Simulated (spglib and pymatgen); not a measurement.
# LiVSnO4: one structure

```cif
data_Li4O16Sn4V4
_chemical_formula_sum 'Li4 V4 Sn4 O16'
_space_group_name_H-M_alt 'Imma'
_space_group_IT_number 74
_space_group_name_Hall '-I 2b 2'
_cell_length_a 6.04975
_cell_length_b 6.27856
_cell_length_c 8.90522
_cell_angle_alpha 90.000
_cell_angle_beta 90.000
_cell_angle_gamma 90.000
loop_
_atom_site_label
_atom_site_type_symbol
_atom_site_symmetry_multiplicity
_atom_site_Wyckoff_symbol
_atom_site_fract_x
_atom_site_fract_y
_atom_site_fract_z
_atom_site_occupancy
Li1 Li 4 e 0.00000 0.75000 0.12726 1
V1 V 4 c 0.25000 0.25000 0.25000 1
Sn1 Sn 4 b 0.00000 0.00000 0.50000 1
O1 O 8 i 0.26714 0.25000 0.01039 1
O2 O 8 h 0.00000 0.03082 0.26406 1
```

With the formal charges Li +1, V +5, Sn +2, O -2, give the electrostatic site potentials and the Ewald energy per formula unit.

Ewald energy -245.72 eV per LiVSnO4 (-23709 kJ/mol). Potentials: Li (4e) -18.27 V, V (4c) -44.83 V, Sn (4b) -24.82 V, O (8i) 22.14 V, O (8h) 27.71 V (zero of potential: the cell average). This is the point-charge term alone, without repulsion, polarisation or covalency.

Structure: Materials Project mp-850189, relaxed with DFT. By spglib and pymatgen, symprec 0.01 Å.
